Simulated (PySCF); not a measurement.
Gas-phase reaction: 3 WO₂Cl₂ + Cl₂ + H₂ ⇌ 2 WOCl₄ + WO₂(OH)₂

Computed with PySCF (xtb for GFN2) and rigid-rotor harmonic-oscillator thermochemistry at 1 bar. † marks an energy on the PBE0/def2-TZVP geometry and frequencies; other levels use their own. CCSD(T) freezes the core. All species are closed-shell singlets. B3LYP is the form with VWN-RPA correlation. W: scalar-relativistic def2 core potential, no spin-orbit coupling. No R ln 2 is added for the mirror-image form of WO₂(OH)₂. CCSD(T) isn't extrapolated to the basis-set limit. The harmonic model lacks anharmonicity and excited electronic states, which grow with temperature; levels with a mode under 35 cm⁻¹ are left out. Soft modes under 120 cm⁻¹ make the harmonic entropy rough for WO₂Cl₂, WOCl₄. Warning, large T1 diagnostic: WO₂(OH)₂, WO₂Cl₂, WOCl₄ (CCSD(T)/def2-SVP†). Warning, point group unlike the PBE0 one: WO₂(OH)₂ (GFN2-xTB).

ΔH° and ΔS° at 298 K: B3LYP/def2-TZVP† -170 kJ, -270 J/K; CCSD(T)/def2-SVP† -172 kJ, -270 J/K; GFN2-xTB -472 kJ, -243 J/K; M06-2X/def2-TZVP† -205 kJ, -270 J/K.

### Question
With the heat capacities included, give log10 K (1 bar) at 800, 1000, 1600, 1800, 2000 K from B3LYP/def2-TZVP†, CCSD(T)/def2-SVP†, GFN2-xTB, M06-2X/def2-TZVP†.

### Answer
```csv
T (K),B3LYP/def2-TZVP†,CCSD(T)/def2-SVP†,GFN2-xTB,M06-2X/def2-TZVP†
800,-2.7,-2.6,18.5,-0.4
1000,-4.8,-4.7,12.5,-3.0
1600,-7.8,-7.8,3.6,-6.7
1800,-8.4,-8.3,2.0,-7.3
2000,-8.8,-8.7,0.7,-7.8
```
